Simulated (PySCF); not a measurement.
Lowest singlet excitation (eV) of eight compounds of closed-shell metals: TDA-PBE beside TDA-B3LYP, computed with PySCF for isolated molecules in the bases named; differences from unrounded values. The eight are the first of their class met in an unordered collection, after screening for sound electronic states; none was chosen by its value. Each molecule has one DFT geometry for both levels.

```
molecule                                                                                                                                              basis  TDA-B3LYP
------------------------------------------------------------------------------------------------------------------------------------------------  ---------  ---------
Al(F)(Me)2(OH2) (C2H8AlFO), SMILES O.[Al]([CH3])([CH3])[F] (of its parts, which are bonded in the computed structure), neutral, multiplicity 1    def2-SVPD       5.38
Zn(SeH)(GeH3) (GeH4SeZn), SMILES [GeH3][Zn][SeH]                                                                                                  def2-SVPD       4.31
CH₅AlAsFO, SMILES [F][Al]([O]C)[AsH2]                                                                                                             def2-SVPD       5.67
Al(Me)2(OH)(OH2) (C₂H₉AlO₂), SMILES O.[Al]([OH])([CH3])[CH3] (of its parts, which are bonded in the computed structure), neutral, multiplicity 1  def2-SVPD       5.48
CF2GaNO, SMILES [Ga]([N]=C=O)([F])[F]                                                                                                             def2-SVPD       5.79
AlClH4O2SSi, SMILES [OH][Al]([OH])[S][SiH2]Cl                                                                                                     def2-SVPD       5.23
Al(F)(OH)(OSiH3) (AlFH₄O₂Si), SMILES [SiH3][O][Al]([OH])[F]                                                                                       def2-SVPD       6.25
C2H5ClFGa, SMILES C[CH2][Ga]([F])[Cl]                                                                                                             def2-SVPD       6.10
```

### Question
Estimate the TDA-PBE values and say how TDA-PBE differs from TDA-B3LYP over the set. (An estimate is asked for; the answer gives what the named calculation found.)

### Answer

```csv
molecule,TDA-PBE,difference
"Al(F)(Me)2(OH2) (C2H8AlFO), SMILES O.[Al]([CH3])([CH3])[F] (of its parts, which are bonded in the computed structure), neutral, multiplicity 1",4.70,-0.68
"Zn(SeH)(GeH3) (GeH4SeZn), SMILES [GeH3][Zn][SeH]",3.97,-0.34
"CH₅AlAsFO, SMILES [F][Al]([O]C)[AsH2]",5.31,-0.35
"Al(Me)2(OH)(OH2) (C₂H₉AlO₂), SMILES O.[Al]([OH])([CH3])[CH3] (of its parts, which are bonded in the computed structure), neutral, multiplicity 1",4.82,-0.66
"CF2GaNO, SMILES [Ga]([N]=C=O)([F])[F]",5.15,-0.64
"AlClH4O2SSi, SMILES [OH][Al]([OH])[S][SiH2]Cl",4.76,-0.47
"Al(F)(OH)(OSiH3) (AlFH₄O₂Si), SMILES [SiH3][O][Al]([OH])[F]",5.47,-0.79
"C2H5ClFGa, SMILES C[CH2][Ga]([F])[Cl]",5.71,-0.40
```
TDA-PBE lies below TDA-B3LYP in 8 and above it in 0 of the eight; the mean signed difference is -0.54 and the largest -0.79 eV.
